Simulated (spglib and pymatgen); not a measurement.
```cif
data_Co4Hf20P12
_chemical_formula_sum 'Hf20 Co4 P12'
_space_group_name_H-M_alt 'Pnma'
_space_group_IT_number 62
_space_group_name_Hall '-P 2ac 2n'
_cell_length_a 16.93282
_cell_length_b 3.57153
_cell_length_c 10.16521
_cell_angle_alpha 90.000
_cell_angle_beta 90.000
_cell_angle_gamma 90.000
loop_
_space_group_symop_operation_xyz
  'x, y, z'
  '-x, -y, -z'
  '-x+1/2, -y, z+1/2'
  'x+1/2, y, -z+1/2'
  'x+1/2, -y+1/2, -z+1/2'
  '-x+1/2, y+1/2, z+1/2'
  '-x, y+1/2, -z'
  'x, -y+1/2, z'
loop_
_atom_site_label
_atom_site_type_symbol
_atom_site_symmetry_multiplicity
_atom_site_Wyckoff_symbol
_atom_site_fract_x
_atom_site_fract_y
_atom_site_fract_z
_atom_site_occupancy
Hf1 Hf 4 c 0.47720 0.25000 0.12150 1
Hf2 Hf 4 c 0.07540 0.25000 0.06030 1
Hf3 Hf 4 c 0.27340 0.25000 0.48820 1
Hf4 Hf 4 c 0.13100 0.75000 0.31550 1
Hf5 Hf 4 c 0.16870 0.25000 0.75400 1
Co1 Co 4 c 0.41140 0.25000 0.36510 1
P1 P 4 c 0.00990 0.25000 0.81180 1
P2 P 4 c 0.11690 0.25000 0.50700 1
P3 P 4 c 0.21680 0.25000 0.18510 1
```

Which lines does a powder of this crystal give with Cu Kα radiation (λ = 1.54184 Å)?

Simulated powder pattern, Cu Kα, λ = 1.54184 Å (kinematic, ideal powder, no thermal factors, no anomalous dispersion; the 30 strongest lines at most, above 1 %, up to 2θ = 90°):

```
2θ (°)  I/Imax (%)          hkl
------  ----------  -----------
26.83           26        (103)
27.42           35        (402)
28.51           46        (211)
30.91          100        (311)
31.75           30        (502)
32.94           19        (601)
34.01           58        (411)
34.56           52        (312)
36.41           55        (602)
36.55           98        (013)
36.93           51        (204)
36.95           51        (113)
37.39           72        (412)
38.25           57        (701)
38.86           34        (304)
40.79           47        (512)
41.75           30        (611)
44.64           26        (612)
45.07           19        (214)
49.75           26        (405)
51.15           57        (020)
52.50           20        (505)
58.69           21  (714)+(123)
60.51           37     (10 1 0)
61.57           20        (216)
62.13           22        (913)
62.78           19  (814)+(423)
64.40           22        (622)
64.75           20        (224)
65.63           24        (721)
```

The structure is the DFT-relaxed one (GGA, GGA+U or r2SCAN) of Materials Project entry mp-1212466. Analysis: spglib and pymatgen, 0.01 Å.
